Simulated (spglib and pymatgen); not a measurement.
## La$_{3}$BeCrS$_{7}$ in P6₃

Space group P6₃ (No. 173); a = b = 10.170 Å, c = 5.975 Å, α = β = 90.00°, γ = 120.00°

```tsv
atom	site	symmetry	x	y	z
La	6c	1	0.3893	0.1367	0.2523
Be	2b	3..	0.3333	0.6667	0.3388
Cr	2a	3..	0.0000	0.0000	0.4826
S	6c	1	0.1412	0.2158	0.2326
S	6c	1	0.1127	0.5187	0.4682
S	2b	3..	0.6667	0.3333	0.4874
```

Q: Expand the sites to the full conventional cell.

A: 24 atoms, in fractional coordinates:

```csv
atom,x,y,z
La,0.1367,0.7474,0.7523
La,0.2526,0.3893,0.7523
La,0.3893,0.1367,0.2523
La,0.6107,0.8633,0.7523
La,0.7474,0.6107,0.2523
La,0.8633,0.2526,0.2523
Be,0.3333,0.6667,0.3388
Be,0.6667,0.3333,0.8388
Cr,0.0000,0.0000,0.4826
Cr,0.0000,0.0000,0.9826
S,0.0746,0.8588,0.2326
S,0.1412,0.2158,0.2326
S,0.2158,0.0746,0.7326
S,0.7842,0.9254,0.2326
S,0.8588,0.7842,0.7326
S,0.9254,0.1412,0.7326
S,0.1127,0.5187,0.4682
S,0.4060,0.8873,0.4682
S,0.4813,0.5940,0.4682
S,0.5187,0.4060,0.9682
S,0.5940,0.1127,0.9682
S,0.8873,0.4813,0.9682
S,0.3333,0.6667,0.9874
S,0.6667,0.3333,0.4874
```

Coordinates from mp-1192356 of the Materials Project (computed, not measured). By spglib and pymatgen, symprec 0.01 Å.
